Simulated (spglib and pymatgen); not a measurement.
## Hf$_{2}$Pt$_{3}$ structure problem

```
CELL_PARAMETERS angstrom
     -1.72749     1.72749     7.34305
      1.72749    -1.72749     7.34305
      1.72749     1.72749    -7.34305
ATOMIC_POSITIONS crystal
  Hf 0.88905 0.88905 0.00000
  Hf 0.11095 0.11095 0.00000
  Pt 0.50000 0.50000 0.00000
  Pt 0.30556 0.30556 0.00000
  Pt 0.69444 0.69444 0.00000
```

Task: Compute the reciprocal basis b1, b2, b3 (a_i·b_j = 2π δ_ij).

Result: rows in 1/Å:
```
0.0000  1.8186  0.4278
1.8186  0.0000  0.4278
1.8186  1.8186  0.0000
```

Zone volume 2.830 Å⁻³.

Task: How many irreducible k-points remain of a Γ-centred 18×18×18 mesh, with time reversal?

Result: 480 of 5832.

Structure: Materials Project mp-1070103, relaxed with DFT. Worked out with spglib and pymatgen to 0.01 Å.
